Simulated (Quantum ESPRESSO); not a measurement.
The steps of a band-structure calculation for MgF₂ (P1, 6 atoms in the cell) with Quantum ESPRESSO.

Method: PBEsol, GBRV 1.5 ultrasoft (PBESOL) pseudopotentials (plane waves; Quantum ESPRESSO).

Step 1 (scf):

```fortran
&CONTROL
   calculation = 'scf'
   prefix = 'mgf2'
   outdir = './tmp/'
   pseudo_dir = './'
   tprnfor = .true.
   tstress = .true.
/
&SYSTEM
   ibrav = 0
   nat = 6
   ntyp = 2
   ecutwfc = 40
   ecutrho = 200
   occupations = 'smearing'
   smearing = 'fd'
   degauss = 0.00147
   nbnd = 36
/
&ELECTRONS
   conv_thr = 1e-10
/
ATOMIC_SPECIES
Mg    24.3050  mg_pbesol_v1.4.uspp.F.UPF
F     18.9984  f_pbesol_v1.4.uspp.F.UPF
CELL_PARAMETERS {angstrom}
   4.6152000000     0.0000000000     0.0000000000
   0.0000000000     4.6152000000     0.0000000000
   0.0000000000     0.0000000000     3.0477800000
ATOMIC_POSITIONS {crystal}
Mg    0.5095540000    0.4940210000    0.4941480000
Mg   -0.0086830000    0.0031850000    0.0023140000
F     0.6977760000    0.6983190000    0.0052040000
F     0.3066100000    0.3057560000    0.0039110000
F     0.8036370000    0.1970890000    0.4973350000
F     0.1911070000    0.8016300000    0.4970900000
K_POINTS {automatic}
5 5 8  1 1 1
```

Step 2 (bands):

```fortran
&CONTROL
   calculation = 'bands'
   prefix = 'mgf2'
   outdir = './tmp/'
   pseudo_dir = './'
   verbosity = 'high'
/
&SYSTEM
   ibrav = 0
   nat = 6
   ntyp = 2
   ecutwfc = 40
   ecutrho = 200
   occupations = 'smearing'
   smearing = 'fd'
   degauss = 0.00147
   nbnd = 36
/
&ELECTRONS
   conv_thr = 1e-10
   startingwfc = 'random'
   diago_thr_init = 1.0d-6
   diagonalization = 'cg'
/
ATOMIC_SPECIES
Mg    24.3050  mg_pbesol_v1.4.uspp.F.UPF
F     18.9984  f_pbesol_v1.4.uspp.F.UPF
CELL_PARAMETERS {angstrom}
   4.6152000000     0.0000000000     0.0000000000
   0.0000000000     4.6152000000     0.0000000000
   0.0000000000     0.0000000000     3.0477800000
ATOMIC_POSITIONS {crystal}
Mg    0.5095540000    0.4940210000    0.4941480000
Mg   -0.0086830000    0.0031850000    0.0023140000
F     0.6977760000    0.6983190000    0.0052040000
F     0.3066100000    0.3057560000    0.0039110000
F     0.8036370000    0.1970890000    0.4973350000
F     0.1911070000    0.8016300000    0.4970900000
K_POINTS {crystal_b}
12
  0.00000000   0.00000000   0.00000000   7  ! G
  0.00000000   0.50000000   0.00000000   7  ! X
  0.50000000   0.50000000   0.00000000  10  ! M
  0.00000000   0.00000000   0.00000000  10  ! G
  0.00000000   0.00000000   0.50000000   7  ! Z
  0.00000000   0.50000000   0.50000000   7  ! R
  0.50000000   0.50000000   0.50000000  10  ! A
  0.00000000   0.00000000   0.50000000   1  ! Z
  0.00000000   0.50000000   0.00000000  10  ! X
  0.00000000   0.50000000   0.50000000   1  ! R
  0.50000000   0.50000000   0.00000000  10  ! M
  0.50000000   0.50000000   0.50000000   1  ! A
```

Step 3 (bands.x):

```fortran
&BANDS
   prefix = 'mgf2'
   outdir = './tmp/'
   filband = 'bands.dat'
   lsym = .false.
/
```

Output of bands (abridged):

```
     Atomic positions and unit cell read from directory:
     ./tmp/mgf2.save/
     G-vector sticks info
     --------------------
     sticks:   dense  smooth     PW     G-vecs:    dense   smooth      PW
     Sum        1201     973    293                20889    14955    2617

     bravais-lattice index     =            0
     lattice parameter (alat)  =       8.7215  a.u.
     unit-cell volume          =     438.0879 (a.u.)^3
   [... lines left out ...]
     number of k points=    81  Fermi-Dirac smearing, width (Ry)=  0.0015
   [... lines left out ...]
        k(    3) = (   0.0000000   0.1428571   0.0000000), wk =   0.0246914
   [... 78 lines left out ...]

     Dense  grid:    20889 G-vectors     FFT dimensions: (  40,  40,  25)

     Smooth grid:    14955 G-vectors     FFT dimensions: (  36,  36,  24)

     The potential is recalculated from file :
     ./tmp/mgf2.save/charge-density

     Band Structure Calculation
     CG style diagonalization

     ethr =  1.00E-06,  avg # of iterations = 24.1

     End of band structure calculation

          k = 0.0000 0.0000 0.0000 (  1883 PWs)   bands (ev):

   -68.2262 -68.2217 -35.2199 -35.2184 -35.1962 -35.1922 -35.1908 -35.1850
   -18.5318 -17.7822 -17.5853 -17.3283  -1.9566  -0.4130  -0.0062   0.1451
     0.1802   0.3591   0.8962   0.9839   1.5575   1.8047   1.9039   2.2804
     9.1690  14.2714  14.3070  15.7906  16.4690  17.9801  18.1577  20.5866
    20.6216  21.7870  23.8587  24.0022

          k = 0.0000 0.0714 0.0000 (  1895 PWs)   bands (ev):

   -68.2262 -68.2217 -35.2198 -35.2182 -35.1964 -35.1923 -35.1908 -35.1850
   -18.5236 -17.7907 -17.5850 -17.3296  -1.9371  -0.4073  -0.0902   0.1790
     0.1874   0.4247   0.8877   0.9892   1.5516   1.7696   1.8900   2.2643
     9.2361  14.1787  14.3335  15.8128  16.5337  18.0100  18.1358  20.5308
    20.6499  21.8095  23.7618  23.9784

   [... 79 blocks of this kind left out ...]
```

Output of bands.x (abridged):

```
     Reading xml data from directory:

     ./tmp/mgf2.save/

     G-vector sticks info
     --------------------
     sticks:   dense  smooth     PW     G-vecs:    dense   smooth      PW
     Sum        1201     973    293                20889    14955    2617

     Reading collected, re-writing distributed wavefunctions
     high-symmetry point:  0.0000 0.0000 0.0000   x coordinate   0.0000
     high-symmetry point:  0.0000 0.5000 0.0000   x coordinate   0.5000
     high-symmetry point:  0.5000 0.5000 0.0000   x coordinate   1.0000
     high-symmetry point:  0.0000 0.0000 0.0000   x coordinate   1.7071
     high-symmetry point:  0.0000 0.0000 0.7571   x coordinate   2.4642
     high-symmetry point:  0.0000 0.5000 0.7571   x coordinate   2.9642
     high-symmetry point:  0.5000 0.5000 0.7571   x coordinate   3.4642
     high-symmetry point:  0.0000 0.0000 0.7571   x coordinate   4.1714
     high-symmetry point:  0.0000 0.5000 0.0000   x coordinate   4.1714
     high-symmetry point:  0.0000 0.5000 0.7571   x coordinate   4.9285
     high-symmetry point:  0.5000 0.5000 0.0000   x coordinate   4.9285
     high-symmetry point:  0.5000 0.5000 0.7571   x coordinate   5.6856

     Plottable bands (eV) written to file bands.dat.gnu
     Bands written to file bands.dat

   JOB DONE.
```

The gap along the path is 6.89 eV.

The starting cell comes from a database of computed structures (which also holds hypothetical and non-ambient phases and stackings), without a prior relaxation at this level. Its atoms were displaced at random from the sites of space group no. 136.
